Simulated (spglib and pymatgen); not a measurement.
Data:

```
CELL_PARAMETERS angstrom
     12.27445     0.00000     0.00000
      0.00000     4.02783     0.00000
      0.00000     0.00000    14.47674
ATOMIC_POSITIONS crystal
  Ba 0.25699 0.25000 0.83857
  Ba 0.74301 0.75000 0.16143
  Ba 0.24301 0.75000 0.33857
  Ba 0.75699 0.25000 0.66143
  Ho 0.93252 0.25000 0.89135
  Ho 0.06748 0.75000 0.10865
  Ho 0.56748 0.75000 0.39135
  Ho 0.43252 0.25000 0.60865
  Ho 0.92195 0.25000 0.39811
  Ho 0.07805 0.75000 0.60189
  Ho 0.57805 0.75000 0.89811
  Ho 0.42195 0.25000 0.10189
  S  0.70791 0.25000 0.33877
  S  0.29209 0.75000 0.66123
  S  0.79209 0.75000 0.83877
  S  0.20791 0.25000 0.16123
  S  0.62305 0.25000 0.02251
  S  0.37695 0.75000 0.97749
  S  0.87695 0.75000 0.52251
  S  0.12305 0.25000 0.47749
  S  0.52168 0.25000 0.78297
  S  0.47832 0.75000 0.21703
  S  0.97832 0.75000 0.28297
  S  0.02168 0.25000 0.71703
  S  0.91989 0.25000 0.07660
  S  0.08011 0.75000 0.92340
  S  0.58011 0.75000 0.57660
  S  0.41989 0.25000 0.42340
```

### Question
Determine the space group and list the independent atoms.

### Answer
Orthorhombic, point group mmm, Pearson symbol oP28; the primitive cell holds 28 atoms. Sites, in one of the equivalent choices of origin:

Space group Pnma (No. 62); a = 12.2744 Å, b = 4.0278 Å, c = 14.4767 Å, α = β = γ = 90.00°

| atom | site | symmetry | x | y | z |
|---|---|---|---|---|---|
| Ba | 4c | .m. | 0.2430 | 0.7500 | 0.3386 |
| Ho | 4c | .m. | 0.0675 | 0.7500 | 0.1087 |
| Ho | 4c | .m. | 0.4220 | 0.2500 | 0.1019 |
| S | 4c | .m. | 0.2079 | 0.2500 | 0.1612 |
| S | 4c | .m. | 0.1231 | 0.2500 | 0.4775 |
| S | 4c | .m. | 0.0217 | 0.2500 | 0.7170 |
| S | 4c | .m. | 0.4199 | 0.2500 | 0.4234 |

The structure is the DFT-relaxed one (GGA, GGA+U or r2SCAN) of Materials Project entry mp-1193583. By spglib and pymatgen, symprec 0.01 Å.
